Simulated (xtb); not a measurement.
xtb input (GFN1-xTB):

```bash
xtb mol.xyz --gfn 1 --opt tight --chrg 0 --uhf 0
```
mol.xyz:
```
2

Sc    -0.00000000    -0.00000000    -1.86939877
I      0.00000000     0.00000000     0.74070517
```

Output:

```
           -------------------------------------------------
          |                Calculation Setup                |
           -------------------------------------------------

           -------------------------------------------------
          |                 G F N 1 - x T B                 |
           -------------------------------------------------

        Reference                      10.1021/acs.jctc.7b00118
      * Hamiltonian:
        H0-scaling (s, p, d)           1.850000    2.250000    2.000000
        zeta-weighting                 0.000000
      * Dispersion:
        s8                             2.400000
        a1                             0.630000
        a2                             5.000000
        s9                             0.000000
      * Repulsion:
        kExp                           1.500000
        rExp                           1.000000
      * Coulomb:
        alpha                          2.000000
        third order                    atomic
        anisotropic                    false
      * Halogen bond correction:
        rad-scale                      1.300000
        damping                        0.440000

          ...................................................
          :                      SETUP                      :
          :.................................................:
          :  # basis functions                  20          :
          :  # atomic orbitals                  18          :
          :  # shells                            6          :
          :  # electrons                        10          :
          :  # halogen bonds                     0          :
          :  max. iterations                   250          :
          :  Hamiltonian                  GFN1-xTB          :
          :  restarted?                      false          :
          :  GBSA solvation                  false          :
          :  PC potential                    false          :
          :  electronic temp.          300.0000000     K    :
          :  accuracy                    1.0000000          :
          :  -> integral cutoff          0.2500000E+02      :
          :  -> integral neglect         0.1000000E-07      :
          :  -> SCF convergence          0.1000000E-05 Eh   :
          :  -> wf. convergence          0.2000000E-04 e    :
          :  Broyden damping             0.4000000          :
          :  net charge                          0          :
          :  unpaired electrons                  0          :
          ...................................................

 iter      E             dE          RMSdq      gap      omega  full diag
   1     -5.5741789 -0.557418E+01  0.566E+01    0.08       0.0  T
   2     -0.4726642  0.510151E+01  0.323E+01    0.14       1.0  T
   3     -4.3162682 -0.384360E+01  0.192E+01    1.95       1.0  T
   4     -4.6532335 -0.336965E+00  0.150E+01    1.53       1.0  T
   5     -4.9148940 -0.261661E+00  0.554E+00    0.26       1.0  T
   6     -4.8503480  0.645460E-01  0.126E+01    1.35       1.0  T
   7     -4.9125782 -0.622302E-01  0.144E+01    1.63       1.0  T
[...]
         4        2.0000           -0.4092219             -11.1355
         5        1.9953           -0.3125071              -8.5038 (HOMO)
         6        0.0013           -0.2998008              -8.1580 (LUMO)
         7        0.0013           -0.2998008              -8.1580
         8        0.0010           -0.2995262              -8.1505
         9        0.0010           -0.2995262              -8.1505
        10                         -0.2859082              -7.7800
       ...                                ...                  ...
        18                          0.4258241              11.5873
      -------------------------------------------------------------
                  HL-Gap            0.0127063 Eh            0.3458 eV
             Fermi-level           -0.3067496 Eh           -8.3471 eV

 SCC (total)                   0 d,  0 h,  0 min,  0.001 sec
 SCC setup                      ...        0 min,  0.000 sec (  2.728%)
 Dispersion                     ...        0 min,  0.000 sec (  0.537%)
 classical contributions        ...        0 min,  0.000 sec (  0.279%)
 integral evaluation            ...        0 min,  0.000 sec ( 42.235%)
 iterations                     ...        0 min,  0.000 sec ( 13.069%)
 molecular gradient             ...        0 min,  0.000 sec ( 36.893%)
 printout                       ...        0 min,  0.000 sec (  3.457%)

         :::::::::::::::::::::::::::::::::::::::::::::::::::::
         ::                     SUMMARY                     ::
         :::::::::::::::::::::::::::::::::::::::::::::::::::::
         :: total energy              -4.971978156198 Eh    ::
         :: gradient norm              0.000003329882 Eh/a0 ::
         :: HOMO-LUMO gap              0.345756933805 eV    ::
         ::.................................................::
         :: SCC energy                -4.980119534308 Eh    ::
         :: -> electrostatic           0.007069784036 Eh    ::
         :: repulsion energy           0.008644534423 Eh    ::
         :: dispersion energy         -0.000503156313 Eh    ::
         :: halogen bond corr.         0.000000000000 Eh    ::
         :: add. restraining           0.000000000000 Eh    ::
         :: total charge              -0.000000000000 e     ::
         :::::::::::::::::::::::::::::::::::::::::::::::::::::

           -------------------------------------------------
          |                Property Printout                |
           -------------------------------------------------

    * Orbital Energies and Occupations

         #    Occupation            Energy/Eh            Energy/eV
      -------------------------------------------------------------
         1        2.0000           -0.8655030             -23.5515
         2        2.0000           -0.5003800             -13.6160
         3        2.0000           -0.4092219             -11.1355
         4        2.0000           -0.4092219             -11.1355
         5        1.9953           -0.3125071              -8.5038 (HOMO)
         6        0.0013           -0.2998008              -8.1580 (LUMO)
         7        0.0013           -0.2998008              -8.1580
         8        0.0010           -0.2995262              -8.1505
         9        0.0010           -0.2995262              -8.1505
        10                         -0.2859082              -7.7800
        11                         -0.0773080              -2.1037
        12                         -0.0773080              -2.1037
        13                         -0.0508758              -1.3844
        14                         -0.0508758              -1.3844
        15                         -0.0102998              -0.2803
        16                          0.0064082               0.1744
       ...                                ...                  ...
        18                          0.4258241              11.5873
      -------------------------------------------------------------
                  HL-Gap            0.0127063 Eh            0.3458 eV
             Fermi-level           -0.3067496 Eh           -8.3471 eV

  Mulliken/CM5 charges         n(s)   n(p)   n(d)
     1Sc    0.08953  0.13531   1.489  0.453  0.969
     2I    -0.08953 -0.13531   1.894  5.153  0.043

Wiberg/Mayer (AO) data.
largest (>0.10) Wiberg bond orders for each atom

 ---------------------------------------------------------------------------
     #   Z sym  total        # sym  WBO       # sym  WBO       # sym  WBO
 ---------------------------------------------------------------------------
     1  21 Sc   1.578 --     2 I    1.578
     2  53 I    1.578 --     1 Sc   1.578
 ---------------------------------------------------------------------------

Topologies differ in total number of bonds
Writing topology from bond orders to xtbtopo.mol

 dipole moment from electron density (au)
     X       Y       Z
   0.0000  -0.0000  -1.4146  total (Debye):    3.596

           -------------------------------------------------
          |                Geometry Summary                 |
           -------------------------------------------------

      molecular mass/u    :      171.8603802
   center of mass at/Å    :        0.0000000       0.0000000       0.0683555
  moments of inertia/u·Å² :        0.0000000E+00   0.2337845E+03   0.2337845E+03
rotational constants/cm⁻¹ :             Infinity   0.7210757E-01   0.7210757E-01

optimized geometry written to: xtbopt.xyz

           -------------------------------------------------
          | TOTAL ENERGY               -4.971978156198 Eh   |
          | GRADIENT NORM               0.000003329882 Eh/α |
          | HOMO-LUMO GAP               0.345756933805 eV   |
Note: The following floating-point exceptions are signalling: IEEE_DIVIDE_BY_ZERO IEEE_UNDERFLOW_FLAG IEEE_DENORMAL
normal termination of xtb
           -------------------------------------------------

------------------------------------------------------------------------
------------------------------------------------------------------------
 total:
 SCF:
 ANC optimizer:
```
